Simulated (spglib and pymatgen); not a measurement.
**Tm₄CdNi: a form to analyse**

```yaml
crystal:
  lattice:
    - [0.00000, 6.61311, 6.61311]
    - [6.61311, 0.00000, 6.61311]
    - [6.61311, 6.61311, 0.00000]
  atoms:
    - { symbol: Tm, position: [0.65126, 0.04622, 0.65126] }
    - { symbol: Tm, position: [0.65126, 0.65126, 0.04622] }
    - { symbol: Tm, position: [0.65126, 0.65126, 0.65126] }
    - { symbol: Tm, position: [0.04622, 0.65126, 0.65126] }
    - { symbol: Tm, position: [0.81137, 0.18863, 0.18863] }
    - { symbol: Tm, position: [0.81137, 0.81137, 0.18863] }
    - { symbol: Tm, position: [0.18863, 0.81137, 0.81137] }
    - { symbol: Tm, position: [0.18863, 0.18863, 0.81137] }
    - { symbol: Tm, position: [0.18863, 0.81137, 0.18863] }
    - { symbol: Tm, position: [0.81137, 0.18863, 0.81137] }
    - { symbol: Tm, position: [0.43697, 0.06303, 0.06303] }
    - { symbol: Tm, position: [0.43697, 0.43697, 0.06303] }
    - { symbol: Tm, position: [0.06303, 0.43697, 0.43697] }
    - { symbol: Tm, position: [0.06303, 0.06303, 0.43697] }
    - { symbol: Tm, position: [0.06303, 0.43697, 0.06303] }
    - { symbol: Tm, position: [0.43697, 0.06303, 0.43697] }
    - { symbol: Cd, position: [0.41901, 0.74297, 0.41901] }
    - { symbol: Cd, position: [0.41901, 0.41901, 0.74297] }
    - { symbol: Cd, position: [0.41901, 0.41901, 0.41901] }
    - { symbol: Cd, position: [0.74297, 0.41901, 0.41901] }
    - { symbol: Ni, position: [0.85749, 0.42753, 0.85749] }
    - { symbol: Ni, position: [0.85749, 0.85749, 0.42753] }
    - { symbol: Ni, position: [0.85749, 0.85749, 0.85749] }
    - { symbol: Ni, position: [0.42753, 0.85749, 0.85749] }
```

Task: Convert this structure to an XYZ file.

Result: 
```xyz
24
Lattice="0.0000 6.6131 6.6131 6.6131 0.0000 6.6131 6.6131 6.6131 0.0000" Properties=species:S:1:pos:R:3 pbc="T T T"
Tm     4.6125     8.6137     4.6125
Tm     4.6125     4.6125     8.6137
Tm     8.6137     8.6137     8.6137
Tm     8.6137     4.6125     4.6125
Tm     2.4949     6.6131     6.6131
Tm     6.6131     6.6131    10.7314
Tm    10.7314     6.6131     6.6131
Tm     6.6131     6.6131     2.4949
Tm     6.6131     2.4949     6.6131
Tm     6.6131    10.7314     6.6131
Tm     0.8336     3.3066     3.3066
Tm     3.3066     3.3066     5.7795
Tm     5.7795     3.3066     3.3066
Tm     3.3066     3.3066     0.8336
Tm     3.3066     0.8336     3.3066
Tm     3.3066     5.7795     3.3066
Cd     7.6843     5.5419     7.6843
Cd     7.6843     7.6843     5.5419
Cd     5.5419     5.5419     5.5419
Cd     5.5419     7.6843     7.6843
Ni     8.4980    11.3414     8.4980
Ni     8.4980     8.4980    11.3414
Ni    11.3414    11.3414    11.3414
Ni    11.3414     8.4980     8.4980
```

Structure: Materials Project mp-1207915, relaxed with DFT. Worked out with spglib and pymatgen to 0.01 Å.
